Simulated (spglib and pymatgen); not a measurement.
An unreduced description of a crystal follows.

```xyz
12
Lattice="0.0000 2.6833 4.5851 8.7162 0.0000 0.0000 -8.7162 5.3665 0.0000" Properties=species:S:1:pos:R:3 pbc="T T T"
Al    -3.1370     4.8959     4.5350
Al    -3.1370     7.6129     4.5350
Al     3.2861     3.5711     0.7885
Al    -0.8440     3.5711     0.7885
Er     2.7566     3.5711     3.7850
Er    -1.4309     6.2544     2.2732
Er    -4.8432     6.2544     2.2732
Er    -0.3145     3.5711     3.7850
Fe    -3.1370     3.5711     2.2625
Fe     1.2211     6.2544     3.7483
Fe     1.2211     5.0020     1.5635
Fe     1.2211     2.1403     1.5635
```

### Question
What is the symmetry of this crystal? Give space group, standard cell and sites.

### Answer
Orthorhombic, point group mm2, Pearson symbol oS24; the primitive cell holds 12 atoms. Sites, in one of the equivalent choices of origin:

Space group Amm2 (No. 38); a = 8.7162 Å, b = 5.3665 Å, c = 9.1702 Å, α = 90.00°, β = 90.00°, γ = 90.00°

```json
[
 {"atom": "Er", "site": "4c", "symmetry": ".m.", "x": "0.3043", "y": "0.0000", "z": "0.6663"},
 {"atom": "Er", "site": "4c", "symmetry": ".m.", "x": "0.1762", "y": "0.0000", "z": "0.3312"},
 {"atom": "Al", "site": "4c", "symmetry": ".m.", "x": "0.2369", "y": "0.0000", "z": "0.0044"},
 {"atom": "Al", "site": "4e", "symmetry": "m..", "x": "0.5000", "y": "0.2469", "z": "0.4130"},
 {"atom": "Fe", "site": "2b", "symmetry": "mm2", "x": "0.5000", "y": "0.5000", "z": "0.6651"},
 {"atom": "Fe", "site": "4d", "symmetry": "m..", "x": "0.0000", "y": "0.2666", "z": "0.0889"},
 {"atom": "Fe", "site": "2a", "symmetry": "mm2", "x": "0.0000", "y": "0.0000", "z": "0.8272"}
]
```

The structure is the DFT-relaxed one (GGA, GGA+U or r2SCAN) of Materials Project entry mp-1225649. Worked out with spglib and pymatgen to 0.01 Å.
